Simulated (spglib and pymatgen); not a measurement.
An unreduced description of a crystal follows.

```
PmBr3
1.0
   -3.14870    -1.82562    -1.31888
    7.60741    -6.98914     2.87569
   -9.92460    13.00323     5.69471
Br Pm
6 2
Direct
  0.62253   0.06510   0.56961
  0.75004   0.69261   0.77878
  0.25004   0.69261   0.19712
  0.12253   0.06510   0.77878
  0.87755   0.32012   0.19712
  0.37755   0.32012   0.40629
  0.75004   0.69261   0.32128
  0.25004   0.69261   0.65462
```

### Question
What is the symmetry of this crystal? Give space group, standard cell and sites.

### Answer
Hexagonal, point group 6/mmm, Pearson symbol hP8; the primitive cell holds 8 atoms. Sites, in one of the equivalent choices of origin:

Space group P6₃/mmc (No. 194); a = b = 10.000 Å, c = 3.871 Å, α = β = 90.00°, γ = 120.00°

```tsv
atom	site	symmetry	x	y	z
Pm	2d	-6m2	0.6667	0.3333	0.2500
Br	6h	mm2	0.2092	0.4183	0.2500
```

Coordinates from mp-862986 of the Materials Project (computed, not measured). Analysis: spglib and pymatgen, 0.01 Å.
